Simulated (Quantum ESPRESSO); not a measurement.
Quantum ESPRESSO run on LiBr (I4mm, 2 atoms in the cell): relaxation of the atoms.

Computed with PBEsol, PseudoDojo standard norm-conserving (PBESOL) pseudopotentials (plane waves; Quantum ESPRESSO 7.5).

Input:

```fortran
&control
  calculation = 'relax',
  prefix = 'LiBr',
  outdir = './work',
  pseudo_dir = './',
  forc_conv_thr = 7.8e-04,
/
&system
  ibrav = 0,
  nat = 2,
  ntyp = 2,
  ecutwfc = 75,
  occupations = 'smearing',
  smearing = 'fd',
  degauss = 0.00147,
/
&electrons
  conv_thr = 1.0d-8,
/
&ions
/
ATOMIC_SPECIES
Li     6.9400  Li.upf
Br    79.9040  Br.upf
CELL_PARAMETERS angstrom
   0.00000000     2.74175000     2.74175000
   2.74175000     0.00000000     2.74175000
   2.74175000     2.74175000     0.00000000
ATOMIC_POSITIONS alat
Li    0.00000000    0.00000000    0.03868581
Br    0.70710678    0.70710678    0.70710678
K_POINTS automatic
8 8 8  0 0 0
```

Output (repeated stretches shortened):

```
     Self-consistent Calculation

     iteration #  1     ecut=    75.00 Ry     beta= 0.70

     Threshold (ethr) on eigenvalues was too large:
     Diagonalizing with lowered threshold

     total energy              =     -45.96682174 Ry
     estimated scf accuracy    <       0.00908637 Ry

     iteration #  2     ecut=    75.00 Ry     beta= 0.70

     total energy              =     -45.96844989 Ry
     estimated scf accuracy    <       0.00078065 Ry

     iteration #  3     ecut=    75.00 Ry     beta= 0.70

     total energy              =     -45.96862788 Ry
     estimated scf accuracy    <       0.00005735 Ry

     iteration #  4     ecut=    75.00 Ry     beta= 0.70

     total energy              =     -45.96863207 Ry
     estimated scf accuracy    <       0.00000108 Ry

     iteration #  5     ecut=    75.00 Ry     beta= 0.70

     total energy              =     -45.96863244 Ry
     estimated scf accuracy    <       0.00000003 Ry

     iteration #  6     ecut=    75.00 Ry     beta= 0.70
     End of self-consistent calculation

     the Fermi energy is     4.0978 ev

!    total energy              =     -45.96863245 Ry
     estimated scf accuracy    <          2.0E-09 Ry
     smearing contrib. (-TS)   =       0.00000000 Ry
     internal energy E=F+TS    =     -45.96863245 Ry

     convergence has been achieved in   6 iterations

     Forces acting on atoms (cartesian axes, Ry/au):

     atom    1 type  1   force =     0.00000000    0.00000000   -0.00393927
     atom    2 type  2   force =     0.00000000    0.00000000    0.00393927

     Total force =     0.005571     Total SCF correction =     0.000027

     BFGS Geometry Optimization
     Energy error            =      3.1E-05 Ry
     Gradient error          =      3.9E-03 Ry/Bohr

     number of scf cycles    =   1
     number of bfgs steps    =   0

   [... lines left out ...]
     the Fermi energy is     4.0468 ev
!    total energy              =     -45.96914251 Ry
     Total force =     0.000144     Total SCF correction =     0.000015
     bfgs converged in   9 scf cycles and   8 bfgs steps
   [... lines left out ...]
     (criteria: energy <  1.0E-04 Ry, force <  7.8E-04 Ry/Bohr)

     End of BFGS Geometry Optimization

     Final energy             =     -45.9691425100 Ry

     File ./work/LiBr.bfgs deleted, as requested
Begin final coordinates

ATOMIC_POSITIONS (alat)
Li               0.0000000000        0.0000000000        0.0199384254
Br               0.7071067800        0.7071067800        0.7258541646
End final coordinates

   JOB DONE.
```

The run converged.  The full log also holds: “WARNING: bfgs curvature condition failed, Theta= 0.832”. The full log also holds: “SCF correction compared to forces is large: reduce conv_thr to get better values”.

Summary of the result:
- Free energy E − TS = -625.4420 eV
- Top of the valence band (on the code's own zero) = 2.02 eV
- Gap on the k-point mesh = 4.81 eV
- Largest force (vector length) = 0.003 eV/Å
- Relaxation steps = 8

The starting cell has typed, rounded lattice constants, without a prior relaxation at this level. Its lattice was rescaled by up to half a per cent. For this run, on top of that: one atom moved by 0.15 angstrom. The relaxation keeps the symmetry of its start, so its end need not be a minimum.

Cost on one core of a shared machine: roughly 2 min.
